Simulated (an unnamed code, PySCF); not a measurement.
This PySCF input computes a SVWN5/def2-TZVPD energy:

```python
from pyscf import gto, scf, dft

mol = gto.M(
    atom='''
    Ge   -1.07623954   -0.33385823    0.28248897
    F    -1.65312150    1.36401441   -0.11715138
    Br    1.44717150   -0.01985350   -0.19308514
    H    -1.33324393   -0.89779389   -1.22730481
    ''',
    basis='def2-tzvpd',
    charge=-1,
    spin=0,
    verbose=4,
)

mf = dft.RKS(mol, xc='svwn').density_fit(auxbasis='def2-universal-jkfit')
mf.grids.level = 3
mf.conv_tol = 1e-9
mf.max_cycle = 100
mf.max_memory = 1500
mf.kernel()
if not mf.converged:
    mf = mf.newton()
    mf.kernel(mf.make_rdm1())
mf.analyze()
```

### Question
Write an input for the same energy in the unnamed code and say what it gives.

### Answer

Input for the unnamed code:
```yaml
crystal:
  periodic: [false, false, false]
  atoms:
    - {symbol: Ge, position_ang: [-1.07623954, -0.33385823, 0.28248897]}
    - {symbol: F, position_ang: [-1.65312150, 1.36401441, -0.11715138]}
    - {symbol: Br, position_ang: [1.44717150, -0.01985350, -0.19308514]}
    - {symbol: H, position_ang: [-1.33324393, -0.89779389, -1.22730481]}
basis:
  gaussian:
    orbitals: def2-TZVPD
hamiltonian:
  xc: {name: SVWN5}
total_charge: -1
output: {forces: true}
```
It gives -4744.47029 Eh, and PySCF -4744.47038 Eh, a difference of 0.09 mEh, from the treatment of integrals and grids.

It need not be the lowest isomer of its formula. Whether it binds its extra electron was not tested at this geometry.
